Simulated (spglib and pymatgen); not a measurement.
Sr2YTlCu2O7: tetragonal, a = 3.8252 Å, b = 3.8252 Å, c = 12.1898 Å, α = 90.00°, β = 90.00°, γ = 90.00°.

Task: Compute d for (130) and (3 3 -2) and their interplanar angle.

Result: d(130) = 1.210 Å, d(3 3 -2) = 0.892 Å, angle between normals 27.8°; both lie in the zone [-3 1 -3].

Task: Give the spacings of the planes (130) and (2 1 -1) and the angle between them.

Result: d(130) = 1.210 Å, d(2 1 -1) = 1.694 Å, angle between normals 45.6°; both lie in the zone [-3 1 -5].

Task: Give the spacings of the planes (031) and (203) and the angle between them.

Result: d(031) = 1.268 Å, d(203) = 1.730 Å, angle between normals 87.5°; both lie in the zone [9 2 -6].

The structure is the DFT-relaxed one (GGA, GGA+U or r2SCAN) of Materials Project entry mp-9117. Analysis: spglib and pymatgen, 0.01 Å.
